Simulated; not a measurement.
Job for the program: R-CCSD(T)/cc-pVTZ on C3H7B (SMILES C=CBC), a point of a torsion scan.

Input for the program:
```yaml
crystal:
  periodic: [false, false, false]
  atoms:
    - {symbol: C, position_ang: [1.60922188, 0.56787606, 0.32770938]}
    - {symbol: C, position_ang: [1.07692887, -0.53562471, -0.19617461]}
    - {symbol: B, position_ang: [-0.43063207, -0.74041046, -0.50139622]}
    - {symbol: C, position_ang: [-1.52828217, 0.18095617, 0.14884520]}
    - {symbol: H, position_ang: [0.99851292, 1.41369376, 0.60121932]}
    - {symbol: H, position_ang: [2.67046779, 0.68770500, 0.48944970]}
    - {symbol: H, position_ang: [1.76862963, -1.33073381, -0.45991945]}
    - {symbol: H, position_ang: [-0.74275168, -1.57596082, -1.26495189]}
    - {symbol: H, position_ang: [-1.56649164, 1.11583170, -0.41302886]}
    - {symbol: H, position_ang: [-1.30941426, 0.45571744, 1.17845295]}
    - {symbol: H, position_ang: [-2.52896943, -0.24252106, 0.11707267]}
basis:
  gaussian:
    orbitals: cc-pVTZ
magnetization: {spin_polarized: false}
correlation: {method: ccsd_t, electrons: outside_noble_gas}
scf: {lower_state_search: off}
```

The log:

```
WARN dft: RAYON_NUM_THREADS=1 ignored (pool sized by the plan → 1); use --threads N
Functional definition: HF
these checks for a lower state are left out or cut short: stability, starts, cluster_reference, orbital_swaps, neighbouring_geometries, increment
integrals: 1.05 GiB planned
1223 factors; integrals over basis functions are off by at most 1.1e-3 eV
mean field: 0.54 GiB planned
mean field evaluation 1: about -3871.4289 eV, gradient 3.4e1 eV
mean field evaluation 2: about -3871.4300 eV, gradient 3.4e1 eV
mean field evaluation 4: about -3874.5664 eV, gradient 3.1e0 eV
mean field evaluation 8: about -3874.6044 eV, gradient 1.9e-1 eV
mean field -3874.60457829 eV, -142.3890919509 hartree, gradient 4.6e-6 eV, S^2 0.000000; 0 other end points of the search recorded, 0 dependent functions left out
4 core orbitals not correlated
reference -3874.60457829 eV, -142.3890919509 hartree; 11, 11 occupied and 203, 203 virtual orbitals, 1223 factors
second order -16.39132725 eV of doubles, -0.00000000 eV of singles
coupled cluster: 1.44 GiB planned
cycle   1  -17.09833117 eV  change   -7.1e-1 eV  update   8.3e-2
cycle   2  -17.53344832 eV  change   -4.4e-1 eV  update   2.6e-2
cycle   3  -17.60400547 eV  change   -7.1e-2 eV  update   1.1e-2
cycle   4  -17.60028657 eV  change    3.7e-3 eV  update   2.8e-3
cycle   5  -17.60057036 eV  change   -2.8e-4 eV  update   9.6e-4
cycle   6  -17.60059240 eV  change   -2.2e-5 eV  update   3.0e-4
cycle   7  -17.60056973 eV  change    2.3e-5 eV  update   1.0e-4
cycle   8  -17.60059647 eV  change   -2.7e-5 eV  update   5.0e-5
cycle   9  -17.60059355 eV  change    2.9e-6 eV  update   1.8e-5
perturbative correction -0.73092609 eV, -0.0268610383 hartree
Total energy: -3892.93609793 eV, -143.0627628722 hartree
Checks for a lower state left out: stability, starts, cluster_reference, orbital_swaps, neighbouring_geometries, increment
```

Self-consistency was reached.

Cost: very roughly 3 core-minutes.
